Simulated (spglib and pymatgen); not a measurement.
```cif
data_Al18Mn6Si2
_chemical_formula_sum 'Mn6 Al18 Si2'
_space_group_name_H-M_alt 'P63/mmc'
_space_group_IT_number 194
_space_group_name_Hall '-P 6c 2c'
_cell_length_a 7.46654
_cell_length_b 7.46654
_cell_length_c 7.71050
_cell_angle_alpha 90.000
_cell_angle_beta 90.000
_cell_angle_gamma 120.000
loop_
_atom_site_label
_atom_site_type_symbol
_atom_site_symmetry_multiplicity
_atom_site_Wyckoff_symbol
_atom_site_fract_x
_atom_site_fract_y
_atom_site_fract_z
_atom_site_occupancy
Mn1 Mn 6 h 0.23310 0.11655 0.25000 1
Al1 Al 12 k 0.20284 0.40569 0.06180 1
Al2 Al 6 h 0.54167 0.08335 0.25000 1
Si1 Si 2 a 0.00000 0.00000 0.00000 1
```

Problem. Compute the powder pattern for Cu Kα radiation (λ = 1.54184 Å).

Solution. Simulated powder pattern, Cu Kα, λ = 1.54184 Å (kinematic, ideal powder, no thermal factors, no anomalous dispersion; the 30 strongest lines at most, above 1 %, up to 2θ = 90°):

| 2θ (°) | d (Å) | I/Imax (%) | hkl |
|---|---|---|---|
| 13.69 | 6.466 | 89 | (1 0 -1 0) |
| 17.90 | 4.955 | 6.0 | (1 0 -1 1) |
| 23.07 | 3.855 | 16 | (0002) |
| 26.93 | 3.311 | 10 | (1 0 -1 2) |
| 29.97 | 2.982 | 13 | (2 0 -2 1) |
| 36.26 | 2.477 | 3.9 | (2 0 -2 2) |
| 36.77 | 2.444 | 3.5 | (2 1 -3 0) |
| 37.66 | 2.388 | 31 | (1 0 -1 3) |
| 38.65 | 2.330 | 5.6 | (2 1 -3 1) |
| 41.91 | 2.155 | 24 | (3 0 -3 0) |
| 43.60 | 2.076 | 100 | (3 0 -3 1) |
| 43.86 | 2.064 | 91 | (2 1 -3 2) |
| 45.06 | 2.012 | 54 | (2 0 -2 3) |
| 47.15 | 1.928 | 16 | (0004) |
| 48.38 | 1.881 | 11 | (3 0 -3 2) |
| 48.79 | 1.867 | 13 | (2 2 -4 0) |
| 49.33 | 1.847 | 8.1 | (1 0 -1 4) |
| 52.38 | 1.747 | 6.5 | (3 1 -4 1) |
| 55.65 | 1.652 | 6.5 | (3 0 -3 3) |
| 63.22 | 1.471 | 4.9 | (3 1 -4 3) |
| 64.90 | 1.437 | 3.7 | (3 0 -3 4) |
| 67.48 | 1.388 | 4.7 | (4 1 -5 1) |
| 67.67 | 1.384 | 7.7 | (3 2 -5 2) |
| 73.73 | 1.285 | 5.4 | (0006) |
| 73.74 | 1.285 | 18 | (3 2 -5 3) |
| 75.86 | 1.254 | 28 | (3 0 -3 5) |
| 76.56 | 1.244 | 17 | (3 3 -6 0) |
| 77.92 | 1.226 | 16 | (5 0 -5 2) |
| 81.95 | 1.176 | 4.8 | (3 2 -5 4) |
| 88.60 | 1.104 | 7.3 | (3 0 -3 6) |

Coordinates from mp-15819 of the Materials Project (computed, not measured). Analysis: spglib and pymatgen, 0.01 Å.
